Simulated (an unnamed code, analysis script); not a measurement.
# Collinear and non-collinear states of CrClO

Aim: rank collinear and non-collinear patterns of moments in one cell of CrClO.

Program: the unnamed code. Level of theory: PBE with U = 3.5 eV on Cr d, PAW set soft_2. Results are calculated unless marked as measured.

Report form: the programs' logs are mostly left out.

## (1) Starting point

The structure is orthorhombic, space group Pmmn (No. 59). Conventional cell: a = 3.190 Å, b = 3.867 Å, c = 7.952 Å, α = 90.00°, β = 90.00°, γ = 90.00°. Nearest to Cr lie 4 O at 1.98 to 2.03 Å and 2 Cl at 2.32 Å. Nearest to Cl lie 2 Cr at 2.32 Å. Nearest to O lie 4 Cr at 1.98 to 2.03 Å. Farther neighbours and most contacts between anions are not listed.

Structure file:

```cif
data_structure
_symmetry_space_group_name_H-M 'Pmmn:1'
_symmetry_Int_Tables_number 59
_cell_length_a 3.1901
_cell_length_b 3.8666
_cell_length_c 7.9525
_cell_angle_alpha 90.000
_cell_angle_beta 90.000
_cell_angle_gamma 90.000
_cell_volume 98.09
loop_
_atom_site_label
_atom_site_type_symbol
_atom_site_symmetry_multiplicity
_atom_site_Wyckoff_symbol
_atom_site_fract_x
_atom_site_fract_y
_atom_site_fract_z
_atom_site_occupancy
Cr1 Cr 2 a 0.00000 0.00000 0.10604 1
Cl1 Cl 2 b 0.00000 0.50000 0.68142 1
O1 O 2 b 0.50000 0.00000 0.94782 1
```

The cell comes from the Materials Project, a database of computed structures, and the real compound, where it exists, may take another one.

The cell of this run holds 12 atoms, 4 of them with a starting moment; values «a cell» refer to the cell of the run in question.

## (2) The collinear state

The work starts on two spin channels, which tell the size of the moments.

File input.yaml:

```yaml
crystal:
  lattice:
    - [-3.19007562, -3.86656054, 0.0]
    - [-3.19007562, 3.86656054, 0.0]
    - [0.0, 0.0, -7.95246044]
  atoms:
    - { symbol: Cr, position: [0.5, 0.5, 0.89395968], spin: 3.0 }
    - { symbol: Cr, position: [0.0, 0.0, 0.89395968], spin: 3.0 }
    - { symbol: Cr, position: [0.0, 0.5, 0.10604032], spin: 3.0 }
    - { symbol: Cr, position: [0.5, 0.0, 0.10604032], spin: 3.0 }
    - { symbol: Cl, position: [0.25, 0.75, 0.31857806] }
    - { symbol: Cl, position: [0.75, 0.25, 0.31857806] }
    - { symbol: Cl, position: [0.25, 0.25, 0.68142194] }
    - { symbol: Cl, position: [0.75, 0.75, 0.68142194] }
    - { symbol: O, position: [0.25, 0.25, 0.0521821] }
    - { symbol: O, position: [0.75, 0.75, 0.0521821] }
    - { symbol: O, position: [0.25, 0.75, 0.9478179] }
    - { symbol: O, position: [0.75, 0.25, 0.9478179] }
magnetization:
  spin_polarized: true
kpoints:
  mp_grid: { grid: [3, 3, 2] }
hamiltonian:
  xc: pbe
  hubbard: { sites: [{ species: Cr, l: d, u_eff: 3.5 }] }
scf:
  occupations: { method: fermi_dirac, width: 0.05 }
  max_iter: 120
  convergence: { dr2_threshold: 1.0e-08 }
output:
  write_density: true
  write_potential: true
  elf: true
  volumetric_format: npy
```

Started as:

```sh
$ dft run input.yaml --threads 4 --pin off --max-ram 8192MiB --backend cpu --events-out ev --progress --plain --runs-dir out
```

The job ended after 8 s (4 threads of Arm Neoverse V2, shared host; peak memory 0.8 GiB).

Spin moment in the atom's sphere by atom:

```
atom  spin moment in the atom's sphere (μB)
 Cr1                                   2.49
 Cr2                                   2.49
 Cr3                                   2.49
 Cr4                                   2.49
 Cl5                                  -0.03
 Cl6                                  -0.03
 Cl7                                  -0.03
 Cl8                                  -0.03
  O9                                  -0.05
 O10                                  -0.05
 O11                                  -0.05
 O12                                  -0.05
```

Tables count atoms from 1; parts of the log count from 0.

The run ends ferromagnetic, with a net moment of 12 μB a cell. Only this order was typed.

Spin density in the ac plane at fractional y = 0.250, with atoms of Cl and O within 0.2 Å of it.

Ten even steps from '_' (-8.79 × 1e-2 e/Å³) to '@' (6.10 × 1e-2 e/Å³), each cell a mean:
```
####++++++**####++::____--**
@@%%##****%%@@%%**--..::==##
@@@@##**##%%@@%%**++++++**##
%%##**++**##%%##****++****##
****++====++****************
**++==::--==++******++******
++++++++++++++++++++++++++++
******++++****++++++++++++++
++++++==++++++++++++++++++++
++++++++++++++++++++++++++++
++++++++++++++++++++++++++++
++++++++++++++++++++++++++++
++++++++++++++++++++++++++++
++++++++++++++++**++++++****
++++++++++++++++****++******
******++++****++++==--==++++
****************++==::--++**
##**********######++++++**##
%%****++++**##@@%%##****%%@@
%%**==----++##@@@@##****%%@@
##++::____==**%%##**++++##%%
**++------==******======++**
```
Columns run along a (5.0 Å), rows up along c (8.0 Å). Atoms in or near the plane, at fractional coordinates: Cl at (0.75, 0.32), Cl at (0.25, 0.68), O at (0.25, 0.05), O at (0.75, 0.95).

Valence density in the ac plane at fractional y = 0.250, with atoms of Cl and O within 0.2 Å of it. It is the smooth field of the valence electrons, not physical close to the nuclei.

Ten steps, logarithmic in the rise over the least value, from '0' (0.0 e/Å³) to '9' (6.6 e/Å³), each cell a mean:
```
23566433589974
22333323589964
22222222467753
23344322234322
24565432111111
35667642100001
36646642000001
35666642000001
24666531000000
12444320000000
01122100011100
00000000123321
10000001356542
10000012566664
20000013665664
21000013576664
21000012466653
21222212344442
23455422233322
34788632223322
35899742345432
35798643468753
```
Columns run along a (5.0 Å), rows up along c (8.0 Å). Atoms in or near the plane, at fractional coordinates: Cl at (0.75, 0.32), Cl at (0.25, 0.68), O at (0.25, 0.05), O at (0.75, 0.95).

ELF in the ac plane at fractional y = 0.250, with atoms of Cl and O within 0.2 Å of it. It is the smooth field of the valence electrons, not physical close to the nuclei.

Ten even steps from '0' (0.00) to '9' (0.88), each cell a mean:
```
13788511785684
11233111786784
11111111589972
12455420257641
37888851012100
69978984000001
89846996100003
89978996100003
69999984000001
37999851000000
02566410024310
00011001588873
30000015899997
51000027998999
61000038984699
51000027985799
20000015898997
11354201477763
13788621122221
16988831111110
17856841246631
16878831588872
```
Columns run along a (5.0 Å), rows up along c (8.0 Å). Atoms in or near the plane, at fractional coordinates: Cl at (0.75, 0.32), Cl at (0.25, 0.68), O at (0.25, 0.05), O at (0.75, 0.95).

Signs and angles in the names of the patterns follow the order of the magnetic atoms in the input, which need not be their order in space.

In the spinor runs that follow the search for lower states is off.

## (3) Start: ferro, directions locked

The parallel pattern comes first. A lock holds the typed directions and leaves the sizes free.

File input.yaml:

```yaml
crystal:
  lattice:
    - [-3.19007562, -3.86656054, 0.0]
    - [-3.19007562, 3.86656054, 0.0]
    - [0.0, 0.0, -7.95246044]
  atoms:
    - { symbol: Cr, position: [0.5, 0.5, 0.89395968], spin: 2.49, spin_axis: [0.0, 0.0, 1.0] }
    - { symbol: Cr, position: [0.0, 0.0, 0.89395968], spin: 2.49, spin_axis: [0.0, 0.0, 1.0] }
    - { symbol: Cr, position: [0.0, 0.5, 0.10604032], spin: 2.49, spin_axis: [0.0, 0.0, 1.0] }
    - { symbol: Cr, position: [0.5, 0.0, 0.10604032], spin: 2.49, spin_axis: [0.0, 0.0, 1.0] }
    - { symbol: Cl, position: [0.25, 0.75, 0.31857806] }
    - { symbol: Cl, position: [0.75, 0.25, 0.31857806] }
    - { symbol: Cl, position: [0.25, 0.25, 0.68142194] }
    - { symbol: Cl, position: [0.75, 0.75, 0.68142194] }
    - { symbol: O, position: [0.25, 0.25, 0.0521821] }
    - { symbol: O, position: [0.75, 0.75, 0.0521821] }
    - { symbol: O, position: [0.25, 0.75, 0.9478179] }
    - { symbol: O, position: [0.75, 0.25, 0.9478179] }
kpoints:
  mp_grid: { grid: [3, 3, 2] }
hamiltonian:
  xc: pbe
  hubbard: { sites: [{ species: Cr, l: d, u_eff: 3.5 }] }
  noncollinear_xc: spin_density_matrix_gradient
scf:
  occupations: { method: fermi_dirac, width: 0.05 }
  max_iter: 120
  convergence: { dr2_threshold: 1.0e-08 }
  lower_state_search: "off"
basis:
  ecutwfc: 420.0
magnetization:
  noncollinear: true
  spin_locking: { lock_directions: true }
```

Started as:

```sh
$ dft run input.yaml --threads 1 --pin off --max-ram 2048MiB --backend cpu --events-out ev --progress --plain --runs-dir out
```

Wall time 2 min (1 thread); peak memory 0.83 GiB.

It ends ferromagnetic; the largest site carries 2.49 μB.

Spin moment in the atom's sphere by atom:

```
atom  x (μB)  y (μB)  z (μB)  size
 Cr1    0.00    0.00    2.49  2.49
 Cr2    0.00    0.00    2.49  2.49
 Cr3    0.00    0.00    2.49  2.49
 Cr4    0.00    0.00    2.49  2.49
 Cl5    0.00    0.00   -0.03  0.03
 Cl6    0.00    0.00   -0.03  0.03
 Cl7    0.00    0.00   -0.03  0.03
 Cl8    0.00    0.00   -0.03  0.03
  O9    0.00    0.00   -0.05  0.05
 O10    0.00    0.00   -0.05  0.05
 O11    0.00    0.00   -0.05  0.05
 O12    0.00    0.00   -0.05  0.05
```

## (4) Start: random 1

Random directions favour no pattern, so the moments can find one that was not thought of.

input.yaml, the sections that differ from step 3:

```yaml
crystal:
  lattice:
    - [-3.19007562, -3.86656054, 0.0]
    - [-3.19007562, 3.86656054, 0.0]
    - [0.0, 0.0, -7.95246044]
  atoms:
    - { symbol: Cr, position: [0.5, 0.5, 0.89395968], spin: 2.49, spin_axis: [-0.171944, 0.274691, -0.946034] }
    - { symbol: Cr, position: [0.0, 0.0, 0.89395968], spin: 2.49, spin_axis: [0.333825, 0.494877, 0.802282] }
    - { symbol: Cr, position: [0.0, 0.5, 0.10604032], spin: 2.49, spin_axis: [-0.455987, 0.248819, 0.854497] }
    - { symbol: Cr, position: [0.5, 0.0, 0.10604032], spin: 2.49, spin_axis: [0.167821, -0.985255, -0.033287] }
    - { symbol: Cl, position: [0.25, 0.75, 0.31857806] }
    - { symbol: Cl, position: [0.75, 0.25, 0.31857806] }
    - { symbol: Cl, position: [0.25, 0.25, 0.68142194] }
    - { symbol: Cl, position: [0.75, 0.75, 0.68142194] }
    - { symbol: O, position: [0.25, 0.25, 0.0521821] }
    - { symbol: O, position: [0.75, 0.75, 0.0521821] }
    - { symbol: O, position: [0.25, 0.75, 0.9478179] }
    - { symbol: O, position: [0.75, 0.25, 0.9478179] }
magnetization:
  noncollinear: true
output:
  write_density: true
  write_potential: true
  elf: true
  volumetric_format: npy
# kpoints, hamiltonian, scf, basis: as in step 3
```

Run time: 39 min. Hardware: 1 thread; peak memory 1.2 GiB.

The run ended without a converged, accepted state, and no result is taken from it.

## (5) Start: random 2

input.yaml, the sections that differ from step 4:

```yaml
crystal:
  lattice:
    - [-3.19007562, -3.86656054, 0.0]
    - [-3.19007562, 3.86656054, 0.0]
    - [0.0, 0.0, -7.95246044]
  atoms:
    - { symbol: Cr, position: [0.5, 0.5, 0.89395968], spin: 2.49, spin_axis: [0.318856, 0.905759, -0.279161] }
    - { symbol: Cr, position: [0.0, 0.0, 0.89395968], spin: 2.49, spin_axis: [0.851493, -0.522756, 0.041059] }
    - { symbol: Cr, position: [0.0, 0.5, 0.10604032], spin: 2.49, spin_axis: [0.901555, 0.380475, -0.206004] }
    - { symbol: Cr, position: [0.5, 0.0, 0.10604032], spin: 2.49, spin_axis: [-0.594443, 0.730975, -0.335131] }
    - { symbol: Cl, position: [0.25, 0.75, 0.31857806] }
    - { symbol: Cl, position: [0.75, 0.25, 0.31857806] }
    - { symbol: Cl, position: [0.25, 0.25, 0.68142194] }
    - { symbol: Cl, position: [0.75, 0.75, 0.68142194] }
    - { symbol: O, position: [0.25, 0.25, 0.0521821] }
    - { symbol: O, position: [0.75, 0.75, 0.0521821] }
    - { symbol: O, position: [0.25, 0.75, 0.9478179] }
    - { symbol: O, position: [0.75, 0.25, 0.9478179] }
# kpoints, hamiltonian, scf, basis, magnetization: as in step 4
# output: removed
```

Wall time 24 min (1 thread); peak memory 1.2 GiB.

It ends ferromagnetic; the largest site carries 2.49 μB.

Spin moment in the atom's sphere by atom:

```
atom  x (μB)  y (μB)  z (μB)  size
 Cr1    1.64    1.64   -0.90  2.49
 Cr2    1.64    1.64   -0.90  2.49
 Cr3    1.64    1.64   -0.90  2.49
 Cr4    1.65    1.64   -0.89  2.49
 Cl5   -0.02   -0.02    0.01  0.03
 Cl6   -0.02   -0.02    0.01  0.03
 Cl7   -0.02   -0.02    0.01  0.03
 Cl8   -0.02   -0.02    0.01  0.03
  O9   -0.03   -0.03    0.02  0.05
 O10   -0.03   -0.03    0.02  0.05
 O11   -0.03   -0.03    0.02  0.05
 O12   -0.03   -0.03    0.02  0.05
```

## (6) Start: 90 degrees in a plane, directions locked

input.yaml, the sections that differ from step 5:

```yaml
crystal:
  lattice:
    - [-3.19007562, -3.86656054, 0.0]
    - [-3.19007562, 3.86656054, 0.0]
    - [0.0, 0.0, -7.95246044]
  atoms:
    - { symbol: Cr, position: [0.5, 0.5, 0.89395968], spin: 2.49, spin_axis: [1.0, 0.0, 0.0] }
    - { symbol: Cr, position: [0.0, 0.0, 0.89395968], spin: 2.49, spin_axis: [0.0, 1.0, 0.0] }
    - { symbol: Cr, position: [0.0, 0.5, 0.10604032], spin: 2.49, spin_axis: [-1.0, 0.0, 0.0] }
    - { symbol: Cr, position: [0.5, 0.0, 0.10604032], spin: 2.49, spin_axis: [0.0, -1.0, 0.0] }
    - { symbol: Cl, position: [0.25, 0.75, 0.31857806] }
    - { symbol: Cl, position: [0.75, 0.25, 0.31857806] }
    - { symbol: Cl, position: [0.25, 0.25, 0.68142194] }
    - { symbol: Cl, position: [0.75, 0.75, 0.68142194] }
    - { symbol: O, position: [0.25, 0.25, 0.0521821] }
    - { symbol: O, position: [0.75, 0.75, 0.0521821] }
    - { symbol: O, position: [0.25, 0.75, 0.9478179] }
    - { symbol: O, position: [0.75, 0.25, 0.9478179] }
magnetization:
  noncollinear: true
  spin_locking: { lock_directions: true }
# kpoints, hamiltonian, scf, basis: as in step 5
```

Wall time 3 min (1 thread); peak memory 1.2 GiB.

It ends coplanar compensated; the largest site carries 2.45 μB.

Spin moment in the atom's sphere by atom:

```
atom  x (μB)  y (μB)  z (μB)  size
 Cr1    2.45    0.00    0.00  2.45
 Cr2    0.00    2.45    0.00  2.45
 Cr3   -2.45    0.00    0.00  2.45
 Cr4    0.00   -2.45    0.00  2.45
 Cl5    0.01    0.01    0.00  0.02
 Cl6    0.01    0.01    0.00  0.02
 Cl7   -0.01   -0.01    0.00  0.02
 Cl8   -0.01   -0.01    0.00  0.02
  O9   -0.01   -0.01    0.00  0.01
 O10   -0.01   -0.01    0.00  0.01
 O11    0.01    0.01    0.00  0.01
 O12    0.01    0.01    0.00  0.01
```

## (7) Start: collinear +-+-, directions locked

input.yaml, the sections that differ from step 6:

```yaml
crystal:
  lattice:
    - [-3.19007562, -3.86656054, 0.0]
    - [-3.19007562, 3.86656054, 0.0]
    - [0.0, 0.0, -7.95246044]
  atoms:
    - { symbol: Cr, position: [0.5, 0.5, 0.89395968], spin: 2.49, spin_axis: [0.0, 0.0, 1.0] }
    - { symbol: Cr, position: [0.0, 0.0, 0.89395968], spin: 2.49, spin_axis: [0.0, 0.0, -1.0] }
    - { symbol: Cr, position: [0.0, 0.5, 0.10604032], spin: 2.49, spin_axis: [0.0, 0.0, 1.0] }
    - { symbol: Cr, position: [0.5, 0.0, 0.10604032], spin: 2.49, spin_axis: [0.0, 0.0, -1.0] }
    - { symbol: Cl, position: [0.25, 0.75, 0.31857806] }
    - { symbol: Cl, position: [0.75, 0.25, 0.31857806] }
    - { symbol: Cl, position: [0.25, 0.25, 0.68142194] }
    - { symbol: Cl, position: [0.75, 0.75, 0.68142194] }
    - { symbol: O, position: [0.25, 0.25, 0.0521821] }
    - { symbol: O, position: [0.75, 0.75, 0.0521821] }
    - { symbol: O, position: [0.25, 0.75, 0.9478179] }
    - { symbol: O, position: [0.75, 0.25, 0.9478179] }
# kpoints, hamiltonian, scf, basis, magnetization: as in step 6
```

It took 2.3 min on 1 thread; peak memory 0.87 GiB.

It ends antiferromagnetic; the largest site carries 2.44 μB.

## (8) Start: collinear ++--, directions locked

input.yaml: that of step 7 with these lines changed.

```diff
@@ -7,4 +7,4 @@
     - { symbol: Cr, position: [0.5, 0.5, 0.89395968], spin: 2.49, spin_axis: [0.0, 0.0, 1.0] }
-    - { symbol: Cr, position: [0.0, 0.0, 0.89395968], spin: 2.49, spin_axis: [0.0, 0.0, -1.0] }
-    - { symbol: Cr, position: [0.0, 0.5, 0.10604032], spin: 2.49, spin_axis: [0.0, 0.0, 1.0] }
+    - { symbol: Cr, position: [0.0, 0.0, 0.89395968], spin: 2.49, spin_axis: [0.0, 0.0, 1.0] }
+    - { symbol: Cr, position: [0.0, 0.5, 0.10604032], spin: 2.49, spin_axis: [0.0, 0.0, -1.0] }
     - { symbol: Cr, position: [0.5, 0.0, 0.10604032], spin: 2.49, spin_axis: [0.0, 0.0, -1.0] }
```

Elapsed: 2.1 min, on 1 thread; peak memory 0.84 GiB.

It ends antiferromagnetic; the largest site carries 2.46 μB.

## (9) Start: tetrahedral, directions locked

input.yaml, the sections that differ from step 8:

```yaml
crystal:
  lattice:
    - [-3.19007562, -3.86656054, 0.0]
    - [-3.19007562, 3.86656054, 0.0]
    - [0.0, 0.0, -7.95246044]
  atoms:
    - { symbol: Cr, position: [0.5, 0.5, 0.89395968], spin: 2.49, spin_axis: [0.57735, 0.57735, 0.57735] }
    - { symbol: Cr, position: [0.0, 0.0, 0.89395968], spin: 2.49, spin_axis: [0.57735, -0.57735, -0.57735] }
    - { symbol: Cr, position: [0.0, 0.5, 0.10604032], spin: 2.49, spin_axis: [-0.57735, 0.57735, -0.57735] }
    - { symbol: Cr, position: [0.5, 0.0, 0.10604032], spin: 2.49, spin_axis: [-0.57735, -0.57735, 0.57735] }
    - { symbol: Cl, position: [0.25, 0.75, 0.31857806] }
    - { symbol: Cl, position: [0.75, 0.25, 0.31857806] }
    - { symbol: Cl, position: [0.25, 0.25, 0.68142194] }
    - { symbol: Cl, position: [0.75, 0.75, 0.68142194] }
    - { symbol: O, position: [0.25, 0.25, 0.0521821] }
    - { symbol: O, position: [0.75, 0.75, 0.0521821] }
    - { symbol: O, position: [0.25, 0.75, 0.9478179] }
    - { symbol: O, position: [0.75, 0.25, 0.9478179] }
# kpoints, hamiltonian, scf, basis, magnetization: as in step 8
```

Wall time 3.3 min (1 thread); peak memory 1.2 GiB.

It ends non-coplanar compensated; the largest site carries 2.45 μB.

## (10) Ranking

The last two columns average e·e over the pairs of the two nearest shells of magnetic atoms: 1 is parallel, −1 opposed.

The states reached:

```
                start               final state  energy (meV/magnetic atom)  net moment (μB/cell)  mean moment (μB)  least moment (μB)  typed angles to the first (deg)  final angles to the first (deg)  triple product of the first three  mean cosine, nearest magnetic neighbours  second shell
                ferro             ferromagnetic                           0                    12              2.49               2.49                            0 0 0                            0 0 0                                  0                                         1             1
             random 2             ferromagnetic                     1.00e-4                    12              2.49               2.49                        102 46 56                            0 0 0                                  0                                         1             1
90 degrees in a plane      coplanar compensated                        24.7                     0             2.451              2.451                        90 180 90                        90 180 90                                  0                                      -0.5             0
       collinear +-+-         antiferromagnetic                       33.99                     0             2.441              2.441                        180 0 180                        180 0 180                                  0                                         0            -1
       collinear ++--         antiferromagnetic                       15.86                     0             2.461              2.461                        0 180 180                        0 180 180                                  0                                        -1             1
          tetrahedral  non-coplanar compensated                       27.72                     0             2.448              2.448                      109 109 109                      109 110 110                             0.7698                                     -0.33         -0.33
```

## (11) Results

```
lowest state found                                    : ferromagnetic
mean cosine between nearest magnetic neighbours there : 1.0
net moment of the lowest state                        : 12 μB a cell
mean moment in the lowest state                       : 2.49 μB
```

**Reading.** The lowest state found is ferromagnetic, reached from the start «ferro», 15.9 meV a magnetic atom under the next one (antiferromagnetic). 2 of the 6 converged starts end within 0.1 meV of the lowest. 1 start left the typed angles, so their energies belong to the state reached. No result came from «random 1». Without spin–orbit coupling only the angles between moments count. Under a U each start can settle in its own orbital filling, which enters the ranking. Only the listed patterns were tried; a locked pattern need not be stationary. The 7 spinor runs took 76 min of wall time, added up.

[Logs and program files are shortened in this print: banners, set-up blocks, solver, clock and traceback lines can be left out without a mark of their own.]

[Logs are printed without paths, hosts, clocks, repeated set-up lines and the standing remarks that a program may print on its own settings, such as how far it seeks lower states.]

[Hosts, paths, dates, database ids (printed as entryN), source tags and the programs' standing remarks are cut or masked in the printed files.]
